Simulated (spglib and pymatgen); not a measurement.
Space group Fm-3m (No. 225); a = b = c = 8.2094 Å, α = β = γ = 90.00°

```
atom  site  symmetry       x       y       z
----  ----  --------  ------  ------  ------
Ba      8c      -43m  0.2500  0.2500  0.2500
Li      4b      m-3m  0.5000  0.5000  0.5000
Os      4a      m-3m  0.0000  0.0000  0.0000
O      24e      4m.m  0.0000  0.0000  0.2332
```

Task: How many optical modes are there at Γ, of which symmetry, and which show in IR and Raman spectra?

Result: Point group m-3m, 10 atoms in the primitive cell, 30 modes. Γ = A1g + Eg + T1g + 2T2g + 5T1u + T2u. Acoustic: T1u. IR active: 4T1u. Raman active: A1g + Eg + 2T2g. Silent: T1g + T2u. (Labels as in phonopy's character tables, standard setting.)

Coordinates from mp-10584 of the Materials Project (computed, not measured). By spglib and pymatgen, symprec 0.01 Å.
